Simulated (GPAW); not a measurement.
# Al2Te2 monolayer in an electric field

Wanted: the out-of-plane polarisability of Al2Te2 monolayer.

Program: GPAW 26.7.0. Level of theory: GPAW, PAW setups; layer in a repeated cell with vacuum, relaxation of atoms and in-plane cell, in the first sound run; inputs show where later runs differ. Results are calculated unless marked as measured.

### 1. Set-up

The cell holds 4 atoms: 2 Te and 2 Al. Its edges and angles: a = 4.087 Å, b = 4.087 Å, c = 22.697 Å, α = 90.0°, β = 90.0°, γ = 120.0°. Vacuum lies along c.

### 2. Relaxing the atoms

The atoms are relaxed first, since the surface dipole, and with it the work function, follows the positions of the outer layers.

Contents of run.py:

```python
import json
import numpy as np
from ase import Atoms
from ase.filters import FrechetCellFilter
from ase.optimize import BFGS
from gpaw import GPAW, PW

slab = Atoms(
    ['Te', 'Al', 'Al', 'Te'],
    positions=[
        [-0.00000, 2.35975, 9.00000],
        [0.00000, 0.00000, 10.13842],
        [0.00000, 0.00000, 12.55842],
        [-0.00000, 2.35975, 13.69684]],
    cell=[[4.0872, 0.0, 0.0], [-2.0436, 3.53962, 0.0], [0.0, 0.0, 22.6968]],
    pbc=[True, True, True])

slab.calc = GPAW(mode=PW(600), xc='PBE', kpts={'size': (9, 9, 1), 'gamma': True},
                 occupations={'name': 'fermi-dirac', 'width': 0.05}, nbands='200%',
                 convergence={'density': 1e-05}, maxiter=200,
                 symmetry={'tolerance': 1e-3}, txt='slab.txt')
result = {}
# The in-plane cell is free; stress needs a cell that repeats along all three vectors
path = []
opt = BFGS(FrechetCellFilter(slab, mask=[1, 1, 0, 0, 0, 1]), maxstep=0.2)
opt.attach(lambda: path.append((slab.get_potential_energy(), slab.positions.tolist(), slab.get_forces().tolist())))
result['relaxed'] = bool(opt.run(fmax=0.02, steps=45))
result['path'] = path
result['cell'] = slab.cell.tolist()
print('in-plane lattice', slab.cell.cellpar().round(4)[[0, 1, 5]])
energy = slab.get_potential_energy()
fermi = slab.calc.get_fermi_level()
v = slab.calc.get_electrostatic_potential().mean((0, 1)) - fermi
n = slab.calc.get_pseudo_density().mean((0, 1))
L = slab.cell[2, 2]
z = np.arange(len(v)) * L / len(v)
low, high = slab.positions[:, 2].min(), slab.positions[:, 2].max()
below, above = np.interp([low - 6.8, high + 6.8], z, v)
slopes = [np.interp(x, z, np.gradient(v, z)) for x in (low - 6.8, high + 6.8)]
eps = np.array([[slab.calc.get_eigenvalues(k, s) for k in range(len(slab.calc.get_ibz_k_points()))]
                for s in range(slab.calc.get_number_of_spins())]) - fermi
top, bottom = eps[eps < 0].max(), eps[eps > 0].min()
dipole = slab.get_dipole_moment()[2]
print(f'energy {energy:.4f} eV, Fermi level {fermi:.4f} eV, dipole {dipole:.5f} e A')
print(f'potential 6.8 A off the faces, from the Fermi level: lower {below:.4f} eV, upper {above:.4f} eV')
print(f'slope of the potential there: lower {slopes[0]:.5f}, upper {slopes[1]:.5f} eV/A')
print(f'nearest levels on the mesh: {top:.4f} and {bottom:.4f} eV')
print('magnetic moment', round(slab.get_magnetic_moment(), 3))
result.update(energy=energy, fermi=fermi, dipole=dipole, below=below, above=above, slopes=slopes, edges=[top, bottom],
              z=z.tolist(), v=v.tolist(), n=n.tolist(), positions=slab.positions.tolist(),
              forces=slab.get_forces(apply_constraint=False).tolist(), moments=slab.get_magnetic_moments().tolist())
json.dump(result, open('result.json', 'w'))
```

Launch:

```
$ OMP_NUM_THREADS=1 OPENBLAS_NUM_THREADS=1 python run.py
```

What it wrote:

```text
Step          Energy          fmax
BFGS:    0      -15.143989        1.027081
BFGS:    1      -15.186725        0.909627
BFGS:    2      -15.353458        0.443228
BFGS:    3      -15.363539        0.342590
BFGS:    4      -15.372531        0.245393
BFGS:    5      -15.377057        0.208535
BFGS:    6      -15.380263        0.154467
BFGS:    7      -15.383838        0.223638
BFGS:    8      -15.388879        0.230149
BFGS:    9      -15.392560        0.132103
BFGS:   10      -15.393630        0.029640
BFGS:   11      -15.393740        0.003441
in-plane lattice [  4.1125   4.1125 120.    ]
energy -15.3937 eV, Fermi level -1.0911 eV, dipole -0.00018 e A
potential 6.8 A off the faces, from the Fermi level: lower 4.4216 eV, upper 4.4206 eV
slope of the potential there: lower 0.00032, upper 0.00020 eV/A
nearest levels on the mesh: -0.9487 and 0.9215 eV
magnetic moment 0.0
```

It took 4.7 min on 1 thread of Intel Xeon 6975P-C (Granite Rapids), shared host; peak memory 0.42 GiB.

This step gave:

```yaml
dipole_along_the_normal: -1.76e-4 e·Å
levels_nearest_the_fermi_level_on_the_mesh: -0.9487, 0.9215 eV from the Fermi level
```

Electrostatic potential energy of an electron (without an applied field's), less the Fermi level, planar mean against z:

| z (Å) | electrostatic potential energy of an electron (without an applied field's), less the Fermi level, planar mean (eV) |
| --- | --- |
| 0.0 | 4.42 |
| 0.5 | 4.42 |
| 1.0 | 4.42 |
| 1.5 | 4.42 |
| 2.0 | 4.42 |
| 2.5 | 4.42 |
| 3.0 | 4.42 |
| 3.5 | 4.42 |
| 4.0 | 4.42 |
| 4.5 | 4.42 |
| 5.0 | 4.42 |
| 5.5 | 4.42 |
| 6.0 | 4.40 |
| 6.5 | 4.33 |
| 7.0 | 4.06 |
| 7.5 | 2.99 |
| 8.0 | -1.02 |
| 8.5 | -11.4 |
| 9.0 | -13.8 |
| 9.5 | -6.99 |
| 10.0 | -7.42 |
| 10.5 | -3.10 |
| 11.0 | 1.37 |
| 11.5 | 2.10 |
| 12.0 | -0.912 |
| 12.5 | -6.50 |
| 13.0 | -6.80 |
| 13.5 | -10.5 |
| 14.0 | -14.8 |
| 14.5 | -4.39 |
| 15.0 | 1.97 |
| 15.5 | 3.80 |
| 16.0 | 4.26 |
| 16.5 | 4.38 |
| 17.0 | 4.41 |
| 17.5 | 4.42 |
| 18.0 | 4.42 |
| 18.5 | 4.42 |
| 19.0 | 4.42 |
| 19.5 | 4.42 |
| 20.0 | 4.42 |
| 20.5 | 4.42 |
| 21.0 | 4.42 |
| 21.5 | 4.42 |
| 22.0 | 4.42 |
| 22.5 | 4.42 |

The pseudo valence density, planar mean oscillates, so the rows of the table below give means over windows of 1.18 Å about each position, cut where the curve ends. Its maxima inside the range that stand out by 2 % of the span (Å: e/Å³): 8.2: 0.229, 9.4: 0.295, 13.3: 0.295, 14.5: 0.229. Its minima: 8.7: 0.101, 11.4: 0.0810, 14.0: 0.101.

The pseudo valence density, planar mean by z; means over each step:

| z (Å) | pseudo valence density, planar mean (e/Å³) |
| --- | --- |
| 4.13 | 8.6e-6 |
| 5.31 | 2.2e-4 |
| 6.49 | 0.00576 |
| 7.67 | 0.105 |
| 8.85 | 0.199 |
| 10.03 | 0.157 |
| 11.21 | 0.0852 |
| 12.39 | 0.118 |
| 13.57 | 0.212 |
| 14.75 | 0.146 |
| 15.93 | 0.0124 |
| 17.11 | 4.7e-4 |
| 18.29 | 1.8e-5 |

The relaxation lowered the energy of the cell by 0.250 eV (energies extrapolated to zero smearing; the optimiser's log prints free energies). The largest force left on a free atom is 7.0e-4 eV/Å.

### 3. Plane waves, PBE

With the geometry fixed, the planar mean of the potential gives the vacuum level on each side.

This step: GPAW, PAW setups; slab in vacuum (GPAW 26.7.0).

The cell differs from the one that the last finished run ended in (c 22.697 → 23.138 Å).

run.py: that of step 2 with these lines changed.

```diff
@@ -3,4 +3,2 @@
 from ase import Atoms
-from ase.filters import FrechetCellFilter
-from ase.optimize import BFGS
 from gpaw import GPAW, PW
@@ -10,22 +8,15 @@
     positions=[
-        [-0.00000, 2.35975, 9.00000],
-        [0.00000, 0.00000, 10.13842],
-        [0.00000, 0.00000, 12.55842],
-        [-0.00000, 2.35975, 13.69684]],
-    cell=[[4.0872, 0.0, 0.0], [-2.0436, 3.53962, 0.0], [0.0, 0.0, 22.6968]],
-    pbc=[True, True, True])
+        [0.00000, 2.37437, 9.00000],
+        [-0.00000, -0.00000, 10.28160],
+        [0.00000, -0.00000, 12.85654],
+        [-0.00000, 2.37437, 14.13814]],
+    cell=[[4.11253, 0.0, 0.0], [-2.05626, 3.56155, 0.0], [0.0, 0.0, 23.1381]],
+    pbc=[True, True, False])
 
-slab.calc = GPAW(mode=PW(600), xc='PBE', kpts={'size': (9, 9, 1), 'gamma': True},
+slab.calc = GPAW(mode=PW(400), xc='PBE', kpts={'size': (9, 9, 1), 'gamma': True},
                  occupations={'name': 'fermi-dirac', 'width': 0.05}, nbands='200%',
                  convergence={'density': 1e-05}, maxiter=200,
+                 poissonsolver={'dipolelayer': 'xy'},
                  symmetry={'tolerance': 1e-3}, txt='slab.txt')
 result = {}
-# The in-plane cell is free; stress needs a cell that repeats along all three vectors
-path = []
-opt = BFGS(FrechetCellFilter(slab, mask=[1, 1, 0, 0, 0, 1]), maxstep=0.2)
-opt.attach(lambda: path.append((slab.get_potential_energy(), slab.positions.tolist(), slab.get_forces().tolist())))
-result['relaxed'] = bool(opt.run(fmax=0.02, steps=45))
-result['path'] = path
-result['cell'] = slab.cell.tolist()
-print('in-plane lattice', slab.cell.cellpar().round(4)[[0, 1, 5]])
 energy = slab.get_potential_energy()
```

What it wrote:

```text
energy -15.3708 eV, Fermi level -1.1543 eV, dipole -0.00019 e A
potential 6.8 A off the faces, from the Fermi level: lower 4.4238 eV, upper 4.4179 eV
slope of the potential there: lower 0.00006, upper -0.00006 eV/A
nearest levels on the mesh: -0.9482 and 0.9216 eV
magnetic moment 0.0
```

Wall time 12 s (1 thread); peak memory 0.23 GiB.

Numbers from this step:

- dipole along the normal: -1.89e-4 e·Å
- levels nearest the Fermi level on the mesh: -0.9482, 0.9216 eV from the Fermi level
- upper work function: 4.418 eV
- lower work function: 4.424 eV
- upper ionisation energy: 5.366 eV

Electrostatic potential energy of an electron (without an applied field's), less the Fermi level, planar mean against z:

| z (Å) | electrostatic potential energy of an electron (without an applied field's), less the Fermi level, planar mean (eV) |
| --- | --- |
| 0.0 | 4.42 |
| 0.5 | 4.42 |
| 1.0 | 4.42 |
| 1.5 | 4.42 |
| 2.0 | 4.42 |
| 2.5 | 4.42 |
| 3.0 | 4.42 |
| 3.5 | 4.42 |
| 4.0 | 4.42 |
| 4.5 | 4.42 |
| 5.0 | 4.42 |
| 5.5 | 4.42 |
| 6.0 | 4.41 |
| 6.5 | 4.38 |
| 7.0 | 4.23 |
| 7.5 | 3.65 |
| 8.0 | 1.35 |
| 8.5 | -6.16 |
| 9.0 | -15.4 |
| 9.5 | -9.19 |
| 10.0 | -7.01 |
| 10.5 | -5.74 |
| 11.0 | -0.157 |
| 11.5 | 2.22 |
| 12.0 | 0.900 |
| 12.5 | -4.12 |
| 13.0 | -7.35 |
| 13.5 | -7.55 |
| 14.0 | -14.8 |
| 14.5 | -9.43 |
| 15.0 | 0.0290 |
| 15.5 | 3.27 |
| 16.0 | 4.13 |
| 16.5 | 4.35 |
| 17.0 | 4.40 |
| 17.5 | 4.41 |
| 18.0 | 4.42 |
| 18.5 | 4.42 |
| 19.0 | 4.42 |
| 19.5 | 4.42 |
| 20.0 | 4.42 |
| 20.5 | 4.42 |
| 21.0 | 4.42 |
| 21.5 | 4.42 |
| 22.0 | 4.42 |
| 22.5 | 4.42 |
| 23.0 | 4.42 |

The pseudo valence density, planar mean oscillates, so the rows of the table below give means over windows of 1.07 Å about each position, cut where the curve ends. Its maxima inside the range that stand out by 2 % of the span (Å: e/Å³): 8.6: 0.225, 9.6: 0.294, 13.5: 0.294, 14.6: 0.225. Its minima: 9.0: 0.101, 11.6: 0.0808, 14.1: 0.101.

Pseudo valence density, planar mean against z; means over each step:

| z (Å) | pseudo valence density, planar mean (e/Å³) |
| --- | --- |
| 4.81 | 2.9e-5 |
| 5.88 | 5.4e-4 |
| 6.95 | 0.0106 |
| 8.02 | 0.128 |
| 9.09 | 0.195 |
| 10.16 | 0.168 |
| 11.23 | 0.0870 |
| 12.30 | 0.0953 |
| 13.37 | 0.228 |
| 14.44 | 0.172 |
| 15.51 | 0.0599 |
| 16.58 | 0.00352 |
| 17.65 | 1.8e-4 |
| 18.72 | 9.7e-6 |

The layer is gapped, so the Fermi level lies somewhere inside the gap, set by smearing and numerics, and these work functions are no property of the material; the band edges below the vacuum level are. The potential is flat to 5.8e-5 eV/Å where it is read, so the vacuum is wide enough.

### 4. Field on

A uniform field along the normal polarises the slab; the atoms stay fixed, so this is the electronic response alone.

run.py: that of step 3 with these lines changed.

```diff
@@ -4,2 +4,3 @@
 from gpaw import GPAW, PW
+from gpaw.external import ConstantElectricField
 
@@ -19,2 +20,3 @@
                  poissonsolver={'dipolelayer': 'xy'},
+                 external=ConstantElectricField(-0.2, [0, 0, 1]),
                  symmetry={'tolerance': 1e-3}, txt='slab.txt')
```

What it wrote:

```text
energy -15.3827 eV, Fermi level -1.1580 eV, dipole -0.11954 e A
potential 6.8 A off the faces, from the Fermi level: lower 3.6876 eV, upper 5.1645 eV
slope of the potential there: lower 0.00006, upper -0.00005 eV/A
nearest levels on the mesh: -0.9469 and 0.9203 eV
magnetic moment 0.0
```

Run time: 39 s. Hardware: 1 thread; peak memory 0.33 GiB.

Numbers from this step:

```yaml
dipole_along_the_normal: -0.1195 e·Å
levels_nearest_the_fermi_level_on_the_mesh: -0.9469, 0.9203 eV from the Fermi level
potential_below_the_slab_the_applied_field_s_own_ramp_left_out: 3.688 eV from the Fermi level
potential_above_the_slab_the_applied_field_s_own_ramp_left_out: 5.164 eV from the Fermi level
```

Table of electrostatic potential energy of an electron (without an applied field's), less the Fermi level, planar mean by z:

| z (Å) | electrostatic potential energy of an electron (without an applied field's), less the Fermi level, planar mean (eV) |
| --- | --- |
| 0 | 4.43 |
| 1 | 3.69 |
| 2 | 3.69 |
| 3 | 3.69 |
| 4 | 3.69 |
| 5 | 3.69 |
| 6 | 3.68 |
| 7 | 3.51 |
| 8 | 0.712 |
| 9 | -15.8 |
| 10 | -7.28 |
| 11 | -0.254 |
| 12 | 0.977 |
| 13 | -7.10 |
| 14 | -14.3 |
| 15 | 0.656 |
| 16 | 4.85 |
| 17 | 5.14 |
| 18 | 5.16 |
| 19 | 5.16 |
| 20 | 5.16 |
| 21 | 5.16 |
| 22 | 5.16 |
| 23 | 4.72 |

The dipole is now -0.120 e Å, against -1.9e-4 in the run without a field.

### 5. Field on

run.py: that of step 4 with these lines changed.

```diff
@@ -20,3 +20,3 @@
                  poissonsolver={'dipolelayer': 'xy'},
-                 external=ConstantElectricField(-0.2, [0, 0, 1]),
+                 external=ConstantElectricField(-0.1, [0, 0, 1]),
                  symmetry={'tolerance': 1e-3}, txt='slab.txt')
```

What it wrote:

```text
energy -15.3738 eV, Fermi level -1.1556 eV, dipole -0.05975 e A
potential 6.8 A off the faces, from the Fermi level: lower 4.0534 eV, upper 4.7916 eV
slope of the potential there: lower 0.00006, upper -0.00006 eV/A
nearest levels on the mesh: -0.9475 and 0.9217 eV
magnetic moment 0.0
```

Run time: 39 s. Hardware: 1 thread; peak memory 0.33 GiB.

Numbers from this step:

```yaml
dipole_along_the_normal: -0.05975 e·Å
levels_nearest_the_fermi_level_on_the_mesh: -0.9475, 0.9217 eV from the Fermi level
potential_below_the_slab_the_applied_field_s_own_ramp_left_out: 4.053 eV from the Fermi level
potential_above_the_slab_the_applied_field_s_own_ramp_left_out: 4.792 eV from the Fermi level
```

Electrostatic potential energy of an electron (without an applied field's), less the Fermi level, planar mean against z:

| z (Å) | electrostatic potential energy of an electron (without an applied field's), less the Fermi level, planar mean (eV) |
| --- | --- |
| 0.0 | 4.42 |
| 0.5 | 4.05 |
| 1.0 | 4.05 |
| 1.5 | 4.05 |
| 2.0 | 4.05 |
| 2.5 | 4.05 |
| 3.0 | 4.05 |
| 3.5 | 4.05 |
| 4.0 | 4.05 |
| 4.5 | 4.05 |
| 5.0 | 4.05 |
| 5.5 | 4.05 |
| 6.0 | 4.04 |
| 6.5 | 4.01 |
| 7.0 | 3.87 |
| 7.5 | 3.30 |
| 8.0 | 1.03 |
| 8.5 | -6.45 |
| 9.0 | -15.6 |
| 9.5 | -9.38 |
| 10.0 | -7.15 |
| 10.5 | -5.83 |
| 11.0 | -0.206 |
| 11.5 | 2.22 |
| 12.0 | 0.938 |
| 12.5 | -4.04 |
| 13.0 | -7.23 |
| 13.5 | -7.37 |
| 14.0 | -14.5 |
| 14.5 | -9.16 |
| 15.0 | 0.344 |
| 15.5 | 3.62 |
| 16.0 | 4.49 |
| 16.5 | 4.72 |
| 17.0 | 4.77 |
| 17.5 | 4.79 |
| 18.0 | 4.79 |
| 18.5 | 4.79 |
| 19.0 | 4.79 |
| 19.5 | 4.79 |
| 20.0 | 4.79 |
| 20.5 | 4.79 |
| 21.0 | 4.79 |
| 21.5 | 4.79 |
| 22.0 | 4.79 |
| 22.5 | 4.79 |
| 23.0 | 4.57 |

The dipole is now -0.0598 e Å, against -1.9e-4 in the run without a field.

### 6. In a field

run.py: that of step 5 with these lines changed.

```diff
@@ -20,3 +20,3 @@
                  poissonsolver={'dipolelayer': 'xy'},
-                 external=ConstantElectricField(-0.1, [0, 0, 1]),
+                 external=ConstantElectricField(-0.05, [0, 0, 1]),
                  symmetry={'tolerance': 1e-3}, txt='slab.txt')
```

What it wrote:

```text
energy -15.3715 eV, Fermi level -1.1543 eV, dipole -0.02987 e A
potential 6.8 A off the faces, from the Fermi level: lower 4.2365 eV, upper 4.6056 eV
slope of the potential there: lower 0.00006, upper -0.00006 eV/A
nearest levels on the mesh: -0.9483 and 0.9214 eV
magnetic moment 0.0
```

Wall time 34 s (1 thread); peak memory 0.33 GiB.

Table of electrostatic potential energy of an electron (without an applied field's), less the Fermi level, planar mean by z:

| z (Å) | electrostatic potential energy of an electron (without an applied field's), less the Fermi level, planar mean (eV) |
| --- | --- |
| 0 | 4.42 |
| 1 | 4.24 |
| 2 | 4.24 |
| 3 | 4.24 |
| 4 | 4.24 |
| 5 | 4.24 |
| 6 | 4.23 |
| 7 | 4.05 |
| 8 | 1.19 |
| 9 | -15.5 |
| 10 | -7.08 |
| 11 | -0.182 |
| 12 | 0.919 |
| 13 | -7.29 |
| 14 | -14.6 |
| 15 | 0.187 |
| 16 | 4.31 |
| 17 | 4.59 |
| 18 | 4.60 |
| 19 | 4.61 |
| 20 | 4.61 |
| 21 | 4.61 |
| 22 | 4.61 |
| 23 | 4.49 |

### 7. In a field

run.py: that of step 6 with these lines changed.

```diff
@@ -20,3 +20,3 @@
                  poissonsolver={'dipolelayer': 'xy'},
-                 external=ConstantElectricField(-0.05, [0, 0, 1]),
+                 external=ConstantElectricField(0.05, [0, 0, 1]),
                  symmetry={'tolerance': 1e-3}, txt='slab.txt')
```

What it wrote:

```text
energy -15.3715 eV, Fermi level -1.1543 eV, dipole 0.02987 e A
potential 6.8 A off the faces, from the Fermi level: lower 4.6056 eV, upper 4.2365 eV
slope of the potential there: lower 0.00006, upper -0.00006 eV/A
nearest levels on the mesh: -0.9483 and 0.9214 eV
magnetic moment 0.0
```

Run time: 34 s. Hardware: 1 thread; peak memory 0.33 GiB.

Electrostatic potential energy of an electron (without an applied field's), less the Fermi level, planar mean against z:

z (Å), electrostatic potential energy of an electron (without an applied field's), less the Fermi level, planar mean (eV) and a bar from the least value:
```
        0        4.4 ##############################
        1        4.6 ##############################
        2        4.6 ##############################
        3        4.6 ##############################
        4        4.6 ##############################
        5        4.6 ##############################
        6        4.6 ##############################
        7        4.4 ##############################
        8        1.5 #########################
        9      -15.3 
       10       -6.9 #############
       11       -0.1 #######################
       12        0.9 ########################
       13       -7.4 ############
       14      -14.9 #
       15       -0.1 #######################
       16        4.0 #############################
       17        4.2 #############################
       18        4.2 #############################
       19        4.2 #############################
       20        4.2 #############################
       21        4.2 #############################
       22        4.2 #############################
       23        4.3 ##############################
```

### 8. In a field

run.py: that of step 7 with these lines changed.

```diff
@@ -20,3 +20,3 @@
                  poissonsolver={'dipolelayer': 'xy'},
-                 external=ConstantElectricField(0.05, [0, 0, 1]),
+                 external=ConstantElectricField(0.1, [0, 0, 1]),
                  symmetry={'tolerance': 1e-3}, txt='slab.txt')
```

What it wrote:

```text
energy -15.3738 eV, Fermi level -1.1556 eV, dipole 0.05975 e A
potential 6.8 A off the faces, from the Fermi level: lower 4.7916 eV, upper 4.0534 eV
slope of the potential there: lower 0.00006, upper -0.00006 eV/A
nearest levels on the mesh: -0.9475 and 0.9217 eV
magnetic moment 0.0
```

It took 37 s on 1 thread; peak memory 0.33 GiB.

The dipole is now 0.0598 e Å, against -1.9e-4 in the run without a field.

### 9. In a field

run.py: that of step 8 with these lines changed.

```diff
@@ -20,3 +20,3 @@
                  poissonsolver={'dipolelayer': 'xy'},
-                 external=ConstantElectricField(0.1, [0, 0, 1]),
+                 external=ConstantElectricField(0.2, [0, 0, 1]),
                  symmetry={'tolerance': 1e-3}, txt='slab.txt')
```

What it wrote:

```text
energy -15.3827 eV, Fermi level -1.1580 eV, dipole 0.11954 e A
potential 6.8 A off the faces, from the Fermi level: lower 5.1644 eV, upper 3.6876 eV
slope of the potential there: lower 0.00005, upper -0.00006 eV/A
nearest levels on the mesh: -0.9469 and 0.9203 eV
magnetic moment 0.0
```

Wall time 38 s (1 thread); peak memory 0.33 GiB.

[end of part 1 of 2]

[Logs are printed without paths, hosts, clocks, repeated set-up lines and the standing remarks that a program may print on its own settings, such as how far it seeks lower states.]

[Hosts, paths, dates, database ids (printed as entryN), source tags and the programs' standing remarks are cut or masked in the printed files.]
